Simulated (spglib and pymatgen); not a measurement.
Dy₂Al₃Cu: a form to analyse

Space group R-3m, hexagonal axes (No. 166); a = 5.508 Å, b = 5.508 Å, c = 13.036 Å, α = 90.00°, β = 90.00°, γ = 120.00°

```tsv
atom	site	symmetry	x	y	z
Dy	6c	3m	0.0000	0.0000	0.3765
Al	9d	.2/m	0.5000	0.5000	0.5000
Cu	3a	-3m	0.0000	0.0000	0.0000
```

Problem. Which reflections appear in the electron diffraction pattern down [111]?

Solution. one of each Friedel pair, out to 0.93 1/Å (kinematic intensities, thin crystal, no double diffraction; above 0.5 % of the strongest):

```json
[
 {"hkl": "0 1 -1", "g (1/Å)": "0.223", "d (Å)": "4.480", "I (%)": "29"},
 {"hkl": "0 2 -2", "g (1/Å)": "0.446", "d (Å)": "2.240", "I (%)": "85"},
 {"hkl": "3 -2 -1", "g (1/Å)": "0.560", "d (Å)": "1.786", "I (%)": "9.3"},
 {"hkl": "3 -1 -2", "g (1/Å)": "0.575", "d (Å)": "1.738", "I (%)": "1.5"},
 {"hkl": "3 -3 0", "g (1/Å)": "0.629", "d (Å)": "1.590", "I (%)": "100"},
 {"hkl": "3 0 -3", "g (1/Å)": "0.670", "d (Å)": "1.493", "I (%)": "84"},
 {"hkl": "0 3 -3", "g (1/Å)": "0.670", "d (Å)": "1.493", "I (%)": "84"},
 {"hkl": "3 -4 1", "g (1/Å)": "0.760", "d (Å)": "1.316", "I (%)": "5.7"},
 {"hkl": "3 1 -4", "g (1/Å)": "0.816", "d (Å)": "1.226", "I (%)": "36"},
 {"hkl": "0 4 -4", "g (1/Å)": "0.893", "d (Å)": "1.120", "I (%)": "4.8"},
 {"hkl": "3 -5 2", "g (1/Å)": "0.927", "d (Å)": "1.079", "I (%)": "0.9"}
]
```

The structure is the DFT-relaxed one (GGA, GGA+U or r2SCAN) of Materials Project entry mp-1225288. By spglib and pymatgen, symprec 0.01 Å.
